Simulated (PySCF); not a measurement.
Gas-phase reaction: 3 AsH2 → 2 AsH3 + As

Energies from PySCF, thermal terms from the rigid-rotor harmonic-oscillator model, ideal gas at 1 bar. † marks an energy on the PBE0/def2-TZVP geometry and frequencies. CCSD(T) freezes the core. Open shells (unrestricted): AsH2 (multiplicity 2), As (multiplicity 4); the rest are closed-shell singlets. As: all electrons, no relativistic terms. AsH2: computed as isolated molecules; such fragments, hydroxides, amides, oligomers or adducts are transient or little studied in the gas. CCSD(T) isn't extrapolated to the basis-set limit.

M06-2X/def2-TZVP† gives ΔH°(298 K) = -35 kJ.

### Question
What do BLYP/def2-TZVP†, PBE/def2-TZVP†, CCSD(T)/def2-TZVPP† give?

### Answer
BLYP/def2-TZVP†: -31 kJ; PBE/def2-TZVP†: -44 kJ; CCSD(T)/def2-TZVPP†: -72 kJ. For scale, ΔH°(298 K) is -35 kJ at this level, -51 kJ at ωB97M-V/def2-TZVP†, and runs from -92 to -31 kJ over the 19 levels computed.
